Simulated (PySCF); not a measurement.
Gas-phase reaction: B3N3Cl3H3 + BCl3.NH3 ⇌ 3 BH2Cl + BCl3 + 4 N

Computed with PySCF and rigid-rotor harmonic-oscillator thermochemistry at 1 bar. † marks an energy on the PBE0/def2-TZVP geometry and frequencies; other levels use their own. 6-31G* has spherical d functions here. Open shells (unrestricted): N (multiplicity 4); the rest are closed-shell singlets. B3LYP is the form with VWN-RPA correlation. Adducts (BCl3.NH3) have no counterpoise correction, and HF, PBE, BLYP, B3LYP and PBE0 lack dispersion. BCl3.NH3, BH2Cl: computed as isolated molecules; such fragments, hydroxides, amides, oligomers or adducts are transient or little studied in the gas. The harmonic model lacks anharmonicity and excited electronic states, which grow with temperature; levels with a mode under 35 cm⁻¹ are left out. Internal rotation in BCl3.NH3 is treated as a harmonic vibration of one conformer, which makes the entropy rough. Soft modes under 120 cm⁻¹ make the harmonic entropy rough for B3N3Cl3H3.

```
level               ΔE electronic, kJ  ΔH°(298 K), kJ  ΔS°(298 K), J/K  ΔG°(1600 K), kJ
------------------  -----------------  --------------  ---------------  ---------------
B3LYP/6-31G*                     2788            2690              894             1258
HF/def2-TZVP†                    1770            1669              893              236
PBE/def2-SVP                     3106            3010              888             1590
PBE/def2-TZVP†                   3022            2921              893             1489
ωB97M-V/def2-TZVP†               2928            2827              893             1394
```
ΔH° is lowest at HF/def2-TZVP† and highest at PBE/def2-SVP. No reference value is set beside these.
